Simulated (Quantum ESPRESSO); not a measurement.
## Quadrupole interaction in SrCaI4

```
CELL_PARAMETERS angstrom
      7.28074     0.00000     0.00000
      0.00000     4.66211     0.00000
     -0.03196     0.00000     8.10929
ATOMIC_POSITIONS crystal
  Sr 0.00000 0.00000 0.00000
  Ca 0.00000 0.50000 0.50000
  I  0.23906 0.00000 0.34453
  I  0.76094 0.00000 0.65547
  I  0.24909 0.50000 0.82156
  I  0.75091 0.50000 0.17844
```
The geometry is a computed Materials Project entry, not a measured one. It is SrCaI4 in P2/m; whether this form has been observed was not checked. Stability against distortions was not tested. The layers lie 3.7 Å apart; this gap hangs on dispersion, and neither it nor the stacking was checked against the measured crystal.

Computed: field gradients by the PAW reconstruction of the field gradient on a scalar-relativistic PBE ground state (a modified build of Quantum ESPRESSO, JTH datasets), 20 Ha, k-mesh 3×5×3 through Γ.

```
site             site symmetry  Vzz (10²¹ V/m²)   η_Q  ∣C_Q∣ (MHz)
---------------  -------------  ---------------  ----  -----------
Sr (atom 1)                2/m             1.34  0.92  9.90 (⁸⁷Sr)
Ca (atom 2)                2/m             0.48  0.56  0.48 (⁴³Ca)
I1 (atoms 3, 4)              m             4.70  0.95  79.1 (¹²⁷I)
I2 (atoms 5, 6)              m             3.39  0.18  57.0 (¹²⁷I)
```

Quadrupole moments taken as inputs (sizes, barn, from the tables of PySCF and pymatgen): ⁸⁷Sr 0.305, ⁴³Ca 0.0408, ¹²⁷I 0.696.

Principal values are ordered |Vxx| ≤ |Vyy| ≤ |Vzz|, η = (Vxx − Vyy)/Vzz, and C_Q = eQVzz/h is given by its size. Cores are frozen. Sr, Ca, I had no test against all-electron runs. Spin–orbit coupling is left out, a limit on I. Where η passes 0.9 the sign of Vzz means little.
